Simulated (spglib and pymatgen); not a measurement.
This cell was written in a non-standard basis with a shifted origin.

```cif
data_Ca4Lu8O16
_chemical_formula_sum 'Ca4 Lu8 O16'
_space_group_name_H-M_alt 'P 1'
_space_group_IT_number 1
_cell_length_a 11.57723
_cell_length_b 10.32202
_cell_length_c 12.03674
_cell_angle_alpha 84.990
_cell_angle_beta 15.883
_cell_angle_gamma 90.000
loop_
_space_group_symop_operation_xyz
  'x, y, z'
loop_
_atom_site_label
_atom_site_type_symbol
_atom_site_fract_x
_atom_site_fract_y
_atom_site_fract_z
_atom_site_occupancy
Ca1 Ca 0.54406 0.45830 0.26813 1
Ca2 Ca 0.53596 0.45020 0.77623 1
Ca3 Ca 0.24662 0.95830 0.76813 1
Ca4 Ca 0.23852 0.95020 0.27623 1
Lu1 Lu 0.82981 0.77890 0.44753 1
Lu2 Lu 0.60207 0.27890 0.94753 1
Lu3 Lu 0.33042 0.78345 0.44298 1
Lu4 Lu 0.18051 0.12960 0.59683 1
Lu5 Lu 0.45216 0.62505 0.10138 1
Lu6 Lu 0.95277 0.62960 0.09683 1
Lu7 Lu 0.67202 0.12505 0.60138 1
Lu8 Lu 0.11056 0.28345 0.94298 1
O1 O 0.64222 0.78310 0.44333 1
O2 O 0.79225 0.33235 0.39408 1
O3 O 0.25150 0.49399 0.73244 1
O4 O 0.53108 0.91451 0.81192 1
O5 O 0.99033 0.07615 0.15028 1
O6 O 0.61056 0.99399 0.23244 1
O7 O 0.79806 0.28310 0.94333 1
O8 O 0.17202 0.41451 0.31192 1
O9 O 0.14036 0.62540 0.10103 1
O10 O 0.44290 0.22164 0.50479 1
O11 O 0.03605 0.57615 0.65028 1
O12 O 0.98452 0.12540 0.60103 1
O13 O 0.87446 0.72164 0.00479 1
O14 O 0.74653 0.83235 0.89408 1
O15 O 0.90812 0.68686 0.53957 1
O16 O 0.33968 0.18686 0.03957 1
```

What is the symmetry of this crystal? Give space group, standard cell and sites.

Orthorhombic, point group mmm, Pearson symbol oP28; the primitive cell holds 28 atoms. Sites, in one of the equivalent choices of origin:

Space group Pnma (No. 62); a = 9.7823 Å, b = 3.2941 Å, c = 11.5772 Å, α = β = γ = 90.00°

```csv
atom,site,symmetry,x,y,z
Ca,4c,.m.,0.2460,0.2500,0.6487
Lu,4c,.m.,0.0792,0.2500,0.3901
Lu,4c,.m.,0.0746,0.2500,0.8861
O,4c,.m.,0.2897,0.2500,0.3205
O,4c,.m.,0.3719,0.2500,0.0229
O,4c,.m.,0.0174,0.7500,0.2842
O,4c,.m.,0.0788,0.2500,0.0779
```

The structure is the DFT-relaxed one (GGA, GGA+U or r2SCAN) of Materials Project entry mp-504539. (spglib and pymatgen; tolerance 0.01 Å.)
